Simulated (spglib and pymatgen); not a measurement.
**Mg(MnGe)6 in P6/mmm**

Space group P6/mmm (No. 191); a = b = 5.1482 Å, c = 8.1045 Å, α = β = 90.00°, γ = 120.00°

```csv
atom,site,symmetry,x,y,z
Mg,1a,6/mmm,0.0000,0.0000,0.0000
Mn,6i,2mm,0.5000,0.5000,0.2505
Ge,2e,6mm,0.0000,0.0000,0.3356
Ge,2d,-6m2,0.3333,0.6667,0.5000
Ge,2c,-6m2,0.3333,0.6667,0.0000
```

Problem. Describe the stacking of atomic layers parallel to (110) and the surface mesh of an ideal cut.

Solution. Surface mesh 8.104 Å × 8.917 Å, angle 90.0°, area 72.27 Å². The stacking repeats (up to a lateral shift) every 2.574 Å. Layers (atoms within 0.1 Å grouped), per mesh:

| layer | height (Å) | atoms | gap to next (Å) |
|---|---|---|---|
| 1 | 0.00 | Mn4 | 1.29 |
| 2 | 1.29 | Ge6 Mg Mn2 | 1.29 |

Coordinates from mp-1211250 of the Materials Project (computed, not measured). Analysis: spglib and pymatgen, 0.01 Å.
